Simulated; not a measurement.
## Bands, cutoff and cost in G0W0 for LuBrO (layers cut from the bulk crystal)

How do accuracy and time trade against each other in G0W0 on LuBrO (layers cut from the bulk crystal)?

Method: G0W0 on PBEsol, plane waves, PAW; PAW set soft_1.

In doubt: one-shot GW on d or f shells is unsure (steps 2, 3), so the values of those runs are not to be relied on.

## Step 1: Starting point

The cell holds 12 atoms: 4 Br, 4 Lu and 4 O. Its edges and angles: a = 3.702 Å, b = 3.702 Å, c = 50.000 Å, α = 90.0°, β = 90.0°, γ = 90.0°. It derives from LuBrO. Regions: layer 1, 6 atoms (2 Br, 2 Lu and 2 O); layer 2, 6 atoms (2 Br, 2 Lu and 2 O). Vacuum lies along c.

The structure was relaxed with PBEsol-D3(BJ). The runs that relaxed it are not among those shown. Spin-orbit coupling is left out unless a step names it. The Coulomb interaction is cut off across the vacuum.

## Step 2: 336 empty bands, screening to 36 eV

Now the one-shot GW correction: screening in the RPA, then the self-energy of the levels asked for. This step takes PAW set soft_1 files.

File input.yaml:

```yaml
crystal:
  lattice:
    - [3.7022757073, 0.0, 0.0]
    - [0.0, 3.7022757073, 0.0]
    - [0.0, 0.0, 50.0]
  atoms:
    - { symbol: Br, position: [0.5, 0.0, 0.3659952956] }
    - { symbol: Lu, position: [0.0, 0.5, 0.3985863962] }
    - { symbol: O, position: [0.5, 0.5, 0.4208346672] }
    - { symbol: O, position: [0.0, 0.0, 0.4208346672] }
    - { symbol: Lu, position: [0.5, 0.0, 0.4431254254] }
    - { symbol: Br, position: [0.0, 0.5, 0.4748682012] }
    - { symbol: Br, position: [0.5, 0.0, 0.5251317988] }
    - { symbol: Lu, position: [0.0, 0.5, 0.5568745746] }
    - { symbol: O, position: [0.5, 0.5, 0.5791653328] }
    - { symbol: O, position: [0.0, 0.0, 0.5791653328] }
    - { symbol: Lu, position: [0.5, 0.0, 0.6014136038] }
    - { symbol: Br, position: [0.0, 0.5, 0.6340047044] }
  periodic: [true, true, false]
kpoints:
  mp_grid: { grid: [6, 6, 1] }
hamiltonian:
  xc: pbesol
  pseudopotentials: { kind: paw, paw: { folder: soft_1 }, xc_functional: pbe }
scf:
  occupations: { method: fixed }
gw:
  n_empty_bands: 336
  ecut_chi: 36
  qp_bands: [v4, c4]
  qp_kpoints: band_edges
  screening: { model: contour_deformation }
```

On the command line:

```console
$ dft run input.yaml --threads 3 --pin off --max-ram 92160MiB --backend cuda --events-out ev --progress --plain --runs-dir out --devices 1 --max-vram 13GiB
```

Numbers of over 12 decimals in the logs are rounded to 6 here.

The log of the run:

```text
GPUs: using 1 of 1 available (devices: 1).
Engine: dft, x86_64-unknown-linux-gnu
Pseudopotentials: kind: paw
Pseudopotential: Br, paw, valence charge 7, recommended cutoff 420 eV (normal), soft_1/Br.paw
Pseudopotential: Lu, paw, valence charge 25, recommended cutoff 420 eV (normal), soft_1/Lu.paw
Pseudopotential: O, paw, valence charge 6, recommended cutoff 420 eV (normal), soft_1/O.paw
Functional definition: PBEsol
  exchange = pbesol_x
  correlation = pbesol_c
device memory: the entry about to start is reckoned to put 5.7 GiB on a device that reports 20.2 GiB free (of which the cap on the GPU budget leaves the run 13.0 GiB)
GPU FFT provider: cuFFT
GPU libraries: cuBLAS 13.8.2, cuFFT 12.4.0, cuSOLVER 12.3.4
Crystal: 12 atoms, lattice volume = 685.342 Å³
Basis set: ecut = 420 eV, 13407 PW (Γ)
Bands: 92, of which v1, the nominal top of the filled ones, is band 76 counted from 1 (75 counted from 0)
Symmetry: 16 space group operations
Space group: P4/nmm (ITA 129), of the structure as read, at distance tolerance 8.8e-5 Å
k-points: 10 of 36
Non-local potential: Br, projectors of the file, l = 0: 2, l = 1: 2, l = 2: 2
Non-local potential: Lu, projectors of the file, l = 0: 3, l = 1: 2, l = 2: 2, l = 3: 3
Non-local potential: O, projectors of the file, l = 0: 2, l = 1: 2, l = 2: 1
PAW form: soft (Blöchl's): semilocal exchange-correlation on the pseudo side does not see the compensation charge
PAW frozen core: Br, regenerated for the run's functional, and the local potential with it (the file was generated under x = pbe(κ = 0.804, μ = 0.219515), c = pbe(β = 0.066725))
PAW frozen core: Lu, regenerated for the run's functional, and the local potential with it (the file was generated under x = pbe(κ = 0.804, μ = 0.219515), c = pbe(β = 0.066725))
PAW frozen core: O, regenerated for the run's functional, and the local potential with it (the file was generated under x = pbe(κ = 0.804, μ = 0.219515), c = pbe(β = 0.066725))
PAW one-centre angular grid: Br, 110 points (default); XC on 64 Gauss nodes
PAW one-centre angular grid: Lu, 590 points (default); XC on 64 Gauss nodes
PAW one-centre angular grid: O, 110 points (default); XC on 64 Gauss nodes
Initial density: superposition of atomic densities (neutral atoms: chi_scale 0, normalization atom)
Initial wavefunctions: pseudopotential atomic-orbital guess
GPU buffer pool allocated for 225000 grid points (all kernels)
GPU transforms: local potential and band sums: pruned to the plane-wave sphere, on 25×25×360
Functional: x = pbesol(κ = 0.804, μ = 0.123457), c = pbesol(β = 0.046)
SCF iter   1: F=—  HF=-71672.444699 eV  |F-HF|=—  |Δ(HF+E_count)|=         —  Δρ=6.49e-2  dr2=3.87e1  ethr=3.10e-3  ⟨swp⟩=7.0  Hψ=4482  notcnv=0  defer=115
preconditioner: auto → Resta (q_TF=auto, 2.123 Å⁻¹)  ε∞=2.4  [insulator: Δε(μ)=4.225 eV  Ē_g=14.302 eV  n_scr=116 (ndim 8)  ℏωp=17.0 eV  f_vac=0.670  ε∞_Penn≈2.4  vacuum switching on, ρ_ref=1.5e-2 e/Å³]
SCF iter   2: F=—  HF=-71663.151072 eV  |F-HF|=—  |Δ(HF+E_count)|=    9.29e0  Δρ=3.56e-2  dr2=4.32e0  ethr=3.10e-3  ⟨swp⟩=6.7  Hψ=2641  notcnv=0  defer=126
SCF iter   3: F=—  HF=-71662.249132 eV  |F-HF|=—  |Δ(HF+E_count)|=   9.02e-1  Δρ=1.07e-2  dr2=6.76e-1  ethr=2.84e-3  ⟨swp⟩=4.2  Hψ=1948  notcnv=0  defer=123
SCF iter   4: F=—  HF=-71662.236182 eV  |F-HF|=—  |Δ(HF+E_count)|=   1.29e-2  Δρ=5.84e-3  dr2=1.70e-1  ethr=4.45e-4  ⟨swp⟩=4.9  Hψ=2403  notcnv=0  defer=134
SCF iter   5: F=—  HF=-71662.093441 eV  |F-HF|=—  |Δ(HF+E_count)|=   1.43e-1  Δρ=2.11e-3  dr2=3.29e-2  ethr=1.12e-4  ⟨swp⟩=4.7  Hψ=2322  notcnv=0  defer=139
SCF iter   6: F=—  HF=-71662.087761 eV  |F-HF|=—  |Δ(HF+E_count)|=   5.68e-3  Δρ=1.02e-3  dr2=8.57e-3  ethr=2.17e-5  ⟨swp⟩=5.2  Hψ=2029  notcnv=0  defer=140
SCF iter   7: F=—  HF=-71662.086462 eV  |F-HF|=—  |Δ(HF+E_count)|=   1.30e-3  Δρ=2.42e-4  dr2=5.89e-4  ethr=5.64e-6  ⟨swp⟩=2.8  Hψ=1524  notcnv=0  defer=140
SCF iter   8: F=—  HF=-71662.086395 eV  |F-HF|=—  |Δ(HF+E_count)|=   6.66e-5  Δρ=4.68e-5  dr2=1.36e-5  ethr=3.88e-7  ⟨swp⟩=3.0  Hψ=2011  notcnv=0  defer=140
SCF iter   9: F=—  HF=-71662.086405 eV  |F-HF|=—  |Δ(HF+E_count)|=   9.97e-6  Δρ=3.48e-5  dr2=9.31e-6  ethr=8.93e-9  ⟨swp⟩=3.6  Hψ=2542  notcnv=0  defer=138
SCF iter  10: F=—  HF=-71662.086402 eV  |F-HF|=—  |Δ(HF+E_count)|=   3.11e-6  Δρ=1.19e-5  dr2=1.04e-6  ethr=6.13e-9  ⟨swp⟩=3.2  Hψ=2074  notcnv=0  defer=138
SCF iter  11: F=-71662.086401 eV  HF=-71662.086401 eV  |F-HF|=2.44e-8  |Δ(HF+E_count)|=   3.58e-7  Δρ=2.96e-6  dr2=6.60e-8  ethr=6.58e-11  ⟨swp⟩=22.0  Hψ=7776  notcnv=0
SCF 1 converged in 11 iterations: F = -71662.086401 eV  dr2 = 6.60e-8
  greatest PAW one-centre occupation: 0.998 electrons in one spin orbital (limit 2), on the Lu atom at site 7 (counted from 0), in its partial waves of l = 0
device memory: the entry about to start is reckoned to put 6.6 GiB (of the 6.8 GiB reckoned in all, the device holds 0.3 GiB already) on a device that reports 22.6 GiB free (of which the cap on the GPU budget leaves the run 12.8 GiB)
NSCF: frozen V_eff on 10 k-points
the band table was solved once the SCF had ended and its energy, with any forces and stress, was formed, with the checks that follow a solve (5059 applications of the Hamiltonian). They found nothing against the state; the energy, forces and stress were not computed again (output.eigenvalues in the input reference)
device memory: the entry about to start is reckoned to put 7.0 GiB on a device that reports 20.6 GiB free (of which the cap on the GPU budget leaves the run 13.0 GiB)
NSCF: frozen V_eff on 10 k-points
G₀W₀ screening: q 1/10
[... further progress lines ...]
SCF converged after 11 iterations
Free energy (F): -71662.086401 eV
Harris-Foulkes:  -71662.086401 eV  (|F-HF|=2.44e-8)
Internal energy: -71662.086401 eV  (E = F + TS)
E sigma→0 (E₀):  -71662.086401 eV
Fermi energy:    -7.044445 eV
--- Per-component energies (eV) ---
  E_band       = -2546.018434
  E_kinetic    = 2892.830903
  E_local      = -1197321.464436  (includes V_loc(G=0)·N_el)
  E_nonlocal   = 3163.090065
  E_hartree    = 594817.446784
  E_xc         = -1898.124723
  E_vxc        = -1821.401317  (∫ρ·V_xc dr)
  E_paw        = -38907.224477  (= ΣΔE_a)
  E_vpaw       = 906.026475  (= ΣTr[D̂ρ^β])
  E_aug_tail   = 0.003085  (compensation charges beyond the density's cutoff)
  E_ewald      = 565586.078623
  E_core_change = 5.277774  (= ΣΔE_core)
  E_smearing   = -0.000000  (= −TS)
  E_closure    = 0.000000  (closes the sum)
  Σ components = -71662.086401   (vs F -71662.086401, Δ=0.00e0)
--- Band table (eV; the first three rows and the last of 10) ---
  k-point 0: bands = [... 72 lower, -7.1586, -7.1586, -7.0444, -7.0444, -2.8951, -2.6661, -2.5263, -2.3932, ... 12 higher]
  k-point 1: bands = [... 72 lower, -7.3972, -7.2477, -7.1214, -7.0936, -2.2597, -2.0097, -1.8140, -1.7894, ... 12 higher]
  k-point 2: bands = [... 72 lower, -7.5021, -7.4797, -7.3069, -7.2397, -1.4859, -1.3826, -1.3471, -1.3441, ... 12 higher]
  k-point 9: bands = [... 72 lower, -7.5228, -7.5228, -7.5225, -7.5225, -2.1860, -2.1860, -2.1413, -2.1413, ... 12 higher]
  ° read free of the cell's end (the report's vacuum.weakly_bound_levels)
  °? not known for the slab's own: over its row's bound_up_to_ev there, or no deeper under its free states than its continued_xc_part_ev in size
--- G₀W₀: contour deformation, 5 samples at zero and on the imaginary axis and 2 off it, 36 q-points, 336 empty bands' worth ---
  eigenvalues of the whole cell's RPA ε∞ on this k-mesh (on a slab, of 1 + 4πα/V) = 1.2421, 2.1839, 2.1839; static W/v taken at q = 0 is 0.577772
  gw.qp_kpoints: band_edges: 10 of 10 stored k-points solved, in 2 passes; an edge of the gap read off the rows below is read off those points alone
    ik  band        ε_KS         Σx   Σc(E_QP)       V_xc       Z   E_QP_lin       E_QP  E_QP is
     0    73     -7.1586   -27.3528     4.0011   -22.3195  0.7948    -8.2035    -8.1908  root
     0    74     -7.1586   -27.3528     4.0011   -22.3195  0.7948    -8.2035    -8.1908  root
     0    75     -7.0444   -25.9670     3.7507   -21.3062  0.7987    -7.9639    -7.9546  root
     0    76     -7.0444   -25.9670     3.7507   -21.3062  0.7987    -7.9639    -7.9546  root
     0    77     -2.8951    -6.7905    -3.6345   -11.5313  0.8349    -1.7773    -1.7888  root
     0    78     -2.6661    -6.7075    -3.5697   -11.4086  0.8359    -1.5219    -1.5346  root
     0    79     -2.5263    -7.7649    -3.7389   -12.6151  0.8351    -1.4036    -1.4150  root
     0    80     -2.3932    -6.9545    -3.5889   -11.6384  0.8340    -1.2862    -1.2982  root
     1    73     -7.3972   -26.8852     3.8748   -21.8417  0.7951    -8.5828    -8.5658  root
     1    74     -7.2477   -25.4227     3.5621   -20.8237  0.7990    -8.2974    -8.2846  root
     1    75     -7.1214   -24.7438     3.4433   -20.3731  0.8019    -8.0584    -8.0488  root
     1    76     -7.0936   -24.7802     3.5072   -20.3578  0.8007    -8.0183    -8.0089  root
     1    77     -2.2597    -7.6049    -3.6809   -12.4515  0.8294    -1.0804    -1.0940  root
     1    78     -2.0097    -7.5443    -3.6228   -12.3653  0.8299    -0.7963    -0.8116  root
     1    79     -1.8140    -7.4023    -3.5870   -12.1486  0.8301    -0.6401    -0.6547  root
     1    80     -1.7894    -8.3670    -3.6477   -13.1861  0.8299    -0.6042    -0.6181  root
     2    73     -7.5021   -27.4962     3.9033   -22.3951  0.7951    -8.7175    -8.6999  root
     2    74     -7.4797   -25.9557     3.7310   -21.1428  0.7964    -8.5756    -8.5615  root
     2    75     -7.3069   -23.4238     3.0289   -19.3290  0.8042    -8.3861    -8.3728  root
     2    76     -7.2397   -23.6009     3.0750   -19.5194  0.8052    -8.2577    -8.2463  root
     2    77     -1.4859    -8.5975    -3.7013   -13.5564  0.8316    -0.2131    -0.2283  root
     2    78     -1.3826    -8.0824    -3.7348   -13.0914  0.8291    -0.0913    -0.1084  root
     2    79     -1.3471    -7.8427    -3.5027   -12.6027  0.8327    -0.0729    -0.0897  root
     2    80     -1.3441    -8.2292    -3.6405   -13.1291  0.8265    -0.0672    -0.0848  root
[...]
9    73     -7.5228   -35.8995     5.2281   -29.0406  0.7818    -9.1904    -9.1537  root
     9    74     -7.5228   -35.8995     5.2281   -29.0406  0.7818    -9.1904    -9.1537  root
     9    75     -7.5225   -36.1129     5.2364   -29.2153  0.7815    -9.2221    -9.1836  root
     9    76     -7.5225   -36.1129     5.2364   -29.2153  0.7815    -9.2221    -9.1836  root
     9    77     -2.1860    -7.1445    -3.7147   -11.9403  0.8286    -1.0932    -1.1048  root
     9    78     -2.1860    -7.1445    -3.7147   -11.9403  0.8286    -1.0932    -1.1048  root
     9    79     -2.1413    -6.3842    -3.5243   -11.0044  0.8291    -1.0322    -1.0454  root
     9    80     -2.1413    -6.3842    -3.5243   -11.0044  0.8291    -1.0322    -1.0454  root
```

Elapsed: 3.3 min, on 1 × NVIDIA H100 80GB HBM3 (shared by 6 runs) with 3 threads of AMD EPYC 7R13 (Zen 3), shared host; peak memory 2.5 GiB; 5.9 min of CPU time.

This step gave:

| Property | Result |
| --- | --- |
| bands summed | 412 |
| plane waves in the screening matrix | 337 |
| q-points in the mesh | 36 |
| G0W0 gap on the mesh | 6.166 eV |
| k of the valence top | 0, 0, 0 |
| k of the conduction bottom | 0, 0, 0 |
| starting gap on the mesh | 4.149 eV |
| Z at the valence top | 0.7987 |
| Z at the conduction bottom | 0.8349 |
| least direct G0W0 gap on the computed points | 6.166 eV |

The gap on the mesh goes from 4.15 eV to 6.17 eV, a correction of +2.02 eV. Between the two edge states, bare exchange in place of the xc potential would open the gap by 9.40 eV, and correlation takes back 7.39 eV.

## Step 3: 815 empty bands, screening to 65 eV

Another rung: the empty bands reach about as high as the screening cutoff, so the two stay in balance.

input.yaml: that of step 2 with these lines changed.

```diff
@@ -26,5 +26,6 @@
   occupations: { method: fixed }
+  convergence: { dr2_threshold: 1.0e-10 }
 gw:
-  n_empty_bands: 336
-  ecut_chi: 36
+  n_empty_bands: 815
+  ecut_chi: 65.0
   qp_bands: [v4, c4]
```

The log of the run:

```text
GPUs: using 1 of 1 available (devices: 1).
[...]
GPU FFT provider: cuFFT
GPU libraries: cuBLAS 13.8.2, cuFFT 12.4.0, cuSOLVER 12.3.4
Crystal: 12 atoms, lattice volume = 685.342 Å³
Basis set: ecut = 420 eV, 13407 PW (Γ)
Bands: 92, of which v1, the nominal top of the filled ones, is band 76 counted from 1 (75 counted from 0)
[... 1 set-up line left out ...]
[...]
k-points: 10 of 36
[...]
GPU buffer pool allocated for 225000 grid points (all kernels)
[...]
SCF iter   1: F=—  HF=-71672.444699 eV  |F-HF|=—  |Δ(HF+E_count)|=         —  Δρ=6.49e-2  dr2=3.87e1  ethr=3.10e-3  ⟨swp⟩=7.0  Hψ=4482  notcnv=0  defer=115
[...]
SCF iter  15: F=-71662.086401 eV  HF=-71662.086401 eV  |F-HF|=2.33e-10  |Δ(HF+E_count)|=  2.33e-10  Δρ=6.54e-8  dr2=3.16e-11  ethr=1.00e-12  ⟨swp⟩=24.2  Hψ=7026  notcnv=0
SCF 1 converged in 15 iterations: F = -71662.086401 eV  dr2 = 3.16e-11
[...]
NSCF: frozen V_eff on 10 k-points
[...]
G₀W₀ screening: q 1/10
[... further progress lines ...]
SCF converged after 15 iterations
Free energy (F): -71662.086401 eV
[...]
Internal energy: -71662.086401 eV  (E = F + TS)
E sigma→0 (E₀):  -71662.086401 eV
Fermi energy:    -7.044396 eV
[...]
--- Band table (eV; the first three rows and the last of 10) ---
  k-point 0: bands = [... 72 lower, -7.1586, -7.1586, -7.0444, -7.0444, -2.8949, -2.6659, -2.5262, -2.3930, ... 12 higher]
  k-point 1: bands = [... 72 lower, -7.3971, -7.2476, -7.1213, -7.0936, -2.2596, -2.0095, -1.8138, -1.7893, ... 12 higher]
[...]
bands read: the sum over 891 bands ends inside a degenerate multiplet in 4 slots, whose members it reads at an even weight; the widest, k=3: bands 891 to 892 (counted from 1) at 1/2 each
[...]
valence top: of the k-points left out ik 8 came nearest to being solved in a further pass, in band 76 (counted from 1, as in the quasiparticle table): it holds the edge there only if its correction is more favourable than any solved in that band by at least 0.571 eV; those differ by 0.440 eV
    conduction bottom: of the k-points left out ik 8 came nearest to being solved in a further pass, in band 78 (counted from 1, as in the quasiparticle table): it holds the edge there only if its correction is more favourable than any solved in that band by at least 0.692 eV; those differ by 0.311 eV
[...]
0    73     -7.1586   -27.3521     4.0016   -22.3190  0.7852    -8.2026    -8.1901  root
     0    74     -7.1586   -27.3521     4.0016   -22.3190  0.7852    -8.2026    -8.1901  root
     0    75     -7.0444   -25.9667     3.6973   -21.3059  0.7893    -8.0182    -8.0079  root
     0    76     -7.0444   -25.9667     3.6973   -21.3059  0.7893    -8.0182    -8.0079  root
     0    77     -2.8949    -6.7905    -3.7720   -11.5313  0.8330    -1.9176    -1.9262  root
     0    78     -2.6659    -6.7075    -3.7002   -11.4086  0.8340    -1.6553    -1.6651  root
     0    79     -2.5262    -7.7649    -3.8750   -12.6150  0.8326    -1.5425    -1.5511  root
     0    80     -2.3930    -6.9545    -3.7175   -11.6383  0.8319    -1.4176    -1.4267  root
[...]
9    77     -2.1859    -7.1448    -3.8569   -11.9406  0.8263    -1.2385    -1.2470  root
     9    78     -2.1859    -7.1448    -3.8569   -11.9406  0.8263    -1.2385    -1.2470  root
     9    79     -2.1411    -6.3839    -3.6452   -11.0040  0.8272    -1.1559    -1.1662  root
     9    80     -2.1411    -6.3839    -3.6452   -11.0040  0.8272    -1.1559    -1.1662  root
```

Run time: 5.3 min. Hardware: 1 × NVIDIA H100 80GB HBM3 (shared by 6 runs) with 3 threads; peak memory 4.7 GiB; 9.4 min of CPU time.

This step gave:

| Property | Result |
| --- | --- |
| bands summed | 891 |
| plane waves in the screening matrix | 861 |
| q-points in the mesh | 36 |
| G0W0 gap on the mesh | 6.082 eV |
| k of the valence top | 0, 0, 0 |
| k of the conduction bottom | 0, 0, 0 |
| starting gap on the mesh | 4.149 eV |
| Z at the valence top | 0.7893 |
| Z at the conduction bottom | 0.8330 |
| least direct G0W0 gap on the computed points | 6.082 eV |

Against the run with 6×6×1 mesh, 336 empty bands, screening to 36 eV, PAW set soft_1 files, the gap moves by −0.08 eV.

## Step 4: Side by side

Times are wall times on 1 × NVIDIA H100 80GB HBM3 (shared by 6 runs) with 3 threads of AMD EPYC 7R13 (Zen 3), shared host, good to a factor of about two.

```tsv
mesh	files	frequency	bands summed	cutoff (eV)	start (eV)	G0W0 (eV)	time	host memory (GiB)
6×6×1	PAW set soft_1	contour deformation	412	36	4.149	6.166	3.3 min	2.5
6×6×1	PAW set soft_1	contour deformation	891	65	4.149	6.082	5.3 min	4.7
```

The parts of the quasiparticle energy at the two band edges (eV; QP = start + Σx + Σc − Vxc):

```tsv
run	edge	start	Σx	Σc	Vxc	Z	QP
412 bands	valence top	-7.04	-25.97	3.75	-21.31	0.80	-7.95
412 bands	conduction bottom	-2.90	-6.79	-3.63	-11.53	0.83	-1.79
891 bands	valence top	-7.04	-25.97	3.70	-21.31	0.79	-8.01
891 bands	conduction bottom	-2.89	-6.79	-3.77	-11.53	0.83	-1.93
```

## Step 5: Summary of results

```
412 bands, 36 eV                    : 6.166 eV
891 bands, 65 eV                    : 6.082 eV
estimated limit in bands and cutoff : 6.01 eV
mesh and start                      : 6×6×1, PBEsol
```

In words: A line in one over the bands through the two rungs gives 6.01 eV, −0.07 eV from the top rung; with two points alone it is an unchecked estimate. The rungs stand 0.16 eV (412 bands) and 0.07 eV (891 bands) from it. From 412 to 891 bands the gap moves by −0.08 eV. Σc changes by −0.05 eV at the valence top and −0.14 eV at the conduction bottom, so the conduction edge carries most of the change. The mesh in the plane is coarse for a sheet; gap and any exciton binding can still move on denser ones. The many-body steps are scalar-relativistic: spin-orbit coupling is not in them.

[Paths, hosts, dates, memory and timing lines, banners, echoed tables and standing remarks are left out of the program output.]

[Logs are printed without paths, hosts, clocks, repeated set-up lines and the standing remarks that a program may print on its own settings, such as how far it seeks lower states.]

[Runs of the session that timed out or met a known fault of the program may be left out.]

[Cells called generated may have been cut or substituted from an entry of the Crystallography Open Database or the Materials Project.]

[Hosts, paths, dates, database ids (printed as entryN), source tags and the programs' standing remarks are cut or masked in the printed files.]
